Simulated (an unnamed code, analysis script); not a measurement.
Entries from a set of simulations; values are calculated unless marked as measured. Some values are withheld and marked by numbers in brackets.

Energy of spin spirals in a free-standing triangular Rh monolayer, spacing 3.069 Å. The cell holds 1 atom: 1 Rh. Cell: a = 3.069 Å, b = 3.069 Å, c = 14.000 Å, α = 90.0°, β = 90.0°, γ = 120.0°. An idealised lattice of chosen spacing, in vacuum. Vacuum lies along c. The calculation used PBEsol, PAW set soft_1 (files made for PBE); spin spirals by the generalised Bloch theorem, no spin–orbit coupling (and 2 further levels or steps) in the unnamed code and analysis script 1, with cutoff 420 eV, 24×24×1 k-mesh, Fermi-Dirac occupations, smearing width 0.1 eV, cone angle 90 °, wavevectors 10, starting moments 1.51 μB in one of its runs. The lowest point of the path is q = 0 and the highest point is [1]. No spin model is given, since the moments change too much along the path. The cell was taken as built, with atoms unrelaxed. In doubt: the program's search for lower states was switched off, so a lower magnetic state than those reached may exist.

```xyz
1
Lattice="3.0690 0.0000 0.0000 -1.5345 2.6578 0.0000 0.0000 0.0000 14.0000" Properties=species:S:1:pos:R:3
Rh    0.0000    0.0000    7.0000
```

Fill in the bracketed values.

[1] highest point (free-standing triangular Rh monolayer, spacing 3.069 Å): 105 meV a magnetic atom. No spiral that was run lies below the ferromagnetic state at q = 0, and winding the moments costs up to 105 meV a magnetic atom.

Wall times in the study that this comes from, which may hold more runs than are used here (unnamed code, Rh, 1 atom, cutoff 420 eV), on shared hosts:

| run | level | k-mesh | hardware | runs | wall time |
| --- | --- | --- | --- | --- | --- |
| SCF | PBEsol, spin-polarised | 8×8×1 | 4 threads of Arm Neoverse V2 | 1 | 0.81 s |
| SCF, from a saved state | PBEsol, spin-polarised | 20×20×1 | 4 threads of Arm Neoverse V2 | 1 | 1.4 s |
| SCF, from a saved state | PBEsol, spin spiral | 24×24×1 | 1 thread of Arm Neoverse V2 | 10 | 26 s to 2.5 min each |

Each time is that of one step. Some steps read the files of earlier runs, which need not all be listed here.

[Logs and program files are shortened in this print: banners, set-up blocks, solver, clock and traceback lines can be left out without a mark of their own.]

[Logs are printed without paths, hosts, clocks, repeated set-up lines and the standing remarks that a program may print on its own settings, such as how far it seeks lower states.]

[Hosts, paths, dates, database ids (printed as entryN), source tags and the programs' standing remarks are cut or masked in the printed files.]
